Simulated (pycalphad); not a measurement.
**Phase fractions of Mg-4.13Al-1.08Li (at.%)**

Source of the numbers: pycalphad with the COST 507 light-alloy database (1999); pressure 1 atm. The database dates from 1999; later assessments differ in places, in temperatures and in the compounds included. Amounts are mole fractions of atoms. Kinetics are ignored, which matters at the lower temperatures.

```tsv
T (K)	liquid	hcp	ALLI	ALMG_GAMMA
910	1.000	-	-	-
870	0.260	0.740	-	-
830	-	1.000	-	-
510	-	0.999	0.001	-
470	-	0.969	0.011	0.020
430	-	0.947	0.017	0.036
390	-	0.931	0.020	0.049
350	-	0.920	0.021	0.058
```

Database names, with the compositions (at.%) that they take in these runs: ALLI: Al 51 Li 49; ALMG_GAMMA: Mg 59 Al 41.
